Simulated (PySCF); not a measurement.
Gas-phase reaction: 2 CHCl + 2 CH3 = 2 CH3Cl + C2H2 (acetylene)

Method: PySCF energies plus ideal-gas RRHO corrections (1 bar). 'Table' is the NASA 1993 thermochemical table (part measured, part estimated). † marks an energy on the PBE0/def2-TZVP geometry and frequencies; other levels use their own. MP2 and CCSD(T) freeze the core. 6-31G* has spherical d functions here. Open shells (unrestricted): CH3 (multiplicity 2); the rest are closed-shell singlets. B3LYP is the form with VWN-RPA correlation. MP2 isn't extrapolated to the basis-set limit; its ΔH°(298 K) is -923.0 kJ in def2-SVP and -921.2 kJ in def2-TZVPP. CCSD(T) isn't extrapolated to the basis-set limit; its ΔH°(298 K) is -853.9 kJ in def2-SVP and -849.5 kJ in def2-TZVPP. The harmonic model lacks anharmonicity and excited electronic states, which grow with temperature; levels with a mode under 35 cm⁻¹ are left out. The table's entry may be an old estimate for CHCl (not checked at source). Warning, large T1 diagnostic: CHCl (CCSD(T)/def2-SVP†).

| level | ΔH°(298 K), kJ | minus table | ΔG°(2500 K), kJ |
|---|---|---|---|
| table | -846.1 | - | -366.9 |
| B3LYP/6-31G* | -863.9 | -17.8 | -371.0 |
| CCSD(T)/def2-SVP† | -853.9 | -7.8 | -363.7 |
| HF/6-31G* | -713.8 | 132.3 | -182.8 |
| M06-2X/def2-TZVP† | -881.9 | -35.8 | -391.7 |
| MP2/def2-SVP† | -923.0 | -76.9 | -432.9 |
| PBE0/def2-QZVP† | -858.8 | -12.7 | -368.7 |
| PBE0/def2-SVP† | -878.1 | -32.0 | -388.0 |
| r2SCAN/def2-TZVP† | -833.1 | 13.0 | -343.0 |
| LDA/def2-TZVP† | -964.7 | -118.6 | -474.6 |
